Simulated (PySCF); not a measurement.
All values below come from PBE-D3(BJ)/def2-TZVP // r2SCAN-D4/def2-SVP run with PySCF. Isolated molecules, 0 K electronic values unless said otherwise. One relaxed conformer stands for a flexible species; it need not be the lowest. 

Reference species: [Cd(OCH3)2] (neutral, multiplicity 1).

| Item | Value |
|---|---|
| HOMO–LUMO gap | 3.29 eV |
| LUMO | -2.38 eV |
| coordination number | 2 |
| mean distance from the central atom to its bonded neighbours | 1.966 Å |

Changed species: [Cd(Br)2] (2 of 2 OCH3 replaced by Br; the reference has 0 of 2 OCH3 replaced by Br).

Question: Predict the effect on the HOMO–LUMO gap, LUMO, coordination number and mean distance from the central atom to its bonded neighbours.

Answer: the HOMO–LUMO gap rises by 0.70 eV, to 3.99 eV; the LUMO decreases by 0.78 eV, to -3.16 eV; the coordination number stays essentially unchanged; the mean distance from the central atom to its bonded neighbours goes up by 0.438 Å, to 2.404 Å.
